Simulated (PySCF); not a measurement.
Constitutional and geometric isomers with formula C3H8O. Isolated molecules, 0 K electronic values unless said otherwise. One relaxed conformer stands for each flexible species; it need not be the lowest. Strings in code marks are SMILES.

Calculation: B3LYP-D3(BJ)/def2-TZVP (PySCF 2.14.0). B3LYP has the VWN-RPA correlation part, as in Gaussian. 

```
species                                               HOMO (eV)  HOMO–LUMO gap (eV)
----------------------------------------------------  ---------  ------------------
`CCOC` (C–C–O–C torsion 73°)                              -7.09                 ___
`CCCO` (C–C–C–O torsion -178°, C–C–O–H torsion -59°)      -7.53                8.24
`CC(C)O` (C–C–O–H torsion 178°)                           -7.53                8.13
```

Problem. Some entries are withheld; supply them.

Solution. 
- `CCOC` (C–C–O–C torsion 73°), HOMO–LUMO gap (eV): 8.10
